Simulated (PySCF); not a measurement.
Gas-phase reaction: 3 GeH₂Cl₂ + GeH₂ ⇌ 2 GeHCl₃ + 2 GeH₃

Computed with PySCF (xtb for GFN2) and rigid-rotor harmonic-oscillator thermochemistry at 1 bar. † marks an energy on the PBE0/def2-TZVP geometry and frequencies; other levels use their own. MP2 and CCSD(T) freeze the core. 6-31G* has spherical d functions here. Open shells (unrestricted): GeH₃ (multiplicity 2); the rest are closed-shell singlets. GFN2 has no spin-polarisation term. B3LYP is the form with VWN-RPA correlation. Ge: all electrons, no relativistic terms. GeH₂, GeH₃: computed as isolated molecules; such fragments, hydroxides, amides, oligomers or adducts are transient or little studied in the gas. MP2 isn't extrapolated to the basis-set limit; its ΔH°(298 K) is 72.1 kJ in def2-SVP and 86.8 kJ in def2-TZVPP. CCSD(T) isn't extrapolated to the basis-set limit; its ΔH°(298 K) is 87.5 kJ in def2-SVP and 98.8 kJ in def2-TZVPP. The harmonic model lacks anharmonicity and excited electronic states, which grow with temperature; levels with a mode under 35 cm⁻¹ are left out.

ΔH° and ΔS° at 298 K: B3LYP/def2-TZVP† 113 kJ, -4 J/K; CCSD(T)/def2-SVP† 87 kJ, -4 J/K; GFN2-xTB 253 kJ, 1 J/K; HF/6-31G* 68 kJ, -6 J/K; MP2/def2-TZVPP† 87 kJ, -4 J/K.

### Question
With the heat capacities included, give log10 K (1 bar) at 600, 800, 1800, 2000, 2500 K from B3LYP/def2-TZVP†, CCSD(T)/def2-SVP†, GFN2-xTB, HF/6-31G*, MP2/def2-TZVPP†.

### Answer
```tsv
T (K)	B3LYP/def2-TZVP†	CCSD(T)/def2-SVP†	GFN2-xTB	HF/6-31G*	MP2/def2-TZVPP†
600	-10.0	-7.8	-21.9	-6.2	-7.7
800	-7.5	-5.8	-16.4	-4.6	-5.8
1800	-3.3	-2.6	-7.1	-2.1	-2.6
2000	-3.0	-2.3	-6.4	-1.9	-2.3
2500	-2.4	-1.9	-5.0	-1.5	-1.8
```
